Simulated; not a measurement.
HBN, charge +1, singlet (typed; the unrestricted solution is spin-contaminated), geometry from GFN2-xTB (a state made from the parent by changing its charge); HF/pcseg-1.

The input:
Input for the program:
```yaml
crystal:
  periodic: [false, false, false]
  atoms:
    - {symbol: B, position_ang: [-0.00000000, -0.00000000, -0.83000419]}
    - {symbol: N, position_ang: [0.00000000, 0.00000000, 0.39090477]}
    - {symbol: H, position_ang: [0.00000000, 0.00000000, 1.41368758]}
basis:
  gaussian:
    orbitals: pcseg-1.json
hamiltonian:
  xc: hf
total_charge: 1
scf: {lower_state_search: standard}
magnetization: {spin_polarized: true}
```
The basis file holds pcseg-1 in the JSON format of the Basis Set Exchange.

The log (banner, timings and long lists left out):

```
Functional definition: HF
343 factors; integrals over basis functions are off by at most 5.5e-4 eV
mean field evaluation 1: about -2143.7070 eV, gradient 4.9e1 eV
mean field evaluation 2: about -2143.7081 eV, gradient 4.9e1 eV
mean field evaluation 4: about -2154.8653 eV, gradient 3.2e0 eV
mean field evaluation 8: about -2155.0127 eV, gradient 9.3e-2 eV
mean field evaluation 16: about -2155.4613 eV, gradient 2.6e0 eV
mean field evaluation 32: about -2156.7553 eV, gradient 9.8e-2 eV
mean field evaluation 64: about -2154.8818 eV, gradient 1.8e0 eV
mean field evaluation 96: about -2149.6435 eV, gradient 1.2e1 eV
mean field -2156.75547195 eV, -79.2593016930 hartree, gradient 1.0e-5 eV, S^2 1.036160; 4 other end points of the search recorded, 0 dependent functions left out
reference -2156.75547195 eV, -79.2593016930 hartree; 6, 6 occupied and 27, 27 virtual orbitals, 343 factors
Total energy: -2156.75547195 eV, -79.2593016930 hartree
```
